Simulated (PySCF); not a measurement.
Gas-phase reaction: 2 CH2Cl2 + 4 C3H7 (n-propyl) ⇌ 2 CHCl2 + 3 C4H10 (n-butane)

Energies from PySCF, thermal terms from the rigid-rotor harmonic-oscillator model, ideal gas at 1 bar. S°(298 K) at PBE0/def2-TZVP differs from the NASA 1993 table for C4H10 (n-butane) (-9 J/mol/K); whether the harmonic model or the table's entry is off was not settled. † marks an energy on the PBE0/def2-TZVP geometry and frequencies; other levels use their own. CCSD(T) freezes the core. 6-31G* has spherical d functions here. Open shells (unrestricted): C3H7 (n-propyl) (multiplicity 2), CHCl2 (multiplicity 2); the rest are closed-shell singlets. No R ln 2 is added for the mirror-image form of C3H7 (n-propyl). CHCl2: computed as isolated molecules; such fragments, hydroxides, amides, oligomers or adducts are transient or little studied in the gas. CCSD(T) isn't extrapolated to the basis-set limit. The harmonic model lacks anharmonicity and excited electronic states, which grow with temperature; levels with a mode under 35 cm⁻¹ are left out. Internal rotation in C3H7 (n-propyl), C4H10 (n-butane) is treated as a harmonic vibration of one conformer, which makes the entropy rough.

```tsv
level	ΔE electronic, kJ	ΔH°(298 K), kJ	ΔS°(298 K), J/K	ΔG°(1000 K), kJ
BLYP/def2-TZVP†	-408	-376	-228	-141
CCSD(T)/def2-SVP†	-460	-428	-228	-193
HF/6-31G*	-299	-265	-221	-35
PBE/def2-SVP	-468	-434	-227	-199
LDA/def2-TZVP†	-541	-509	-228	-274
```
ΔH° is lowest at LDA/def2-TZVP† and highest at HF/6-31G*. No reference value is set beside these.
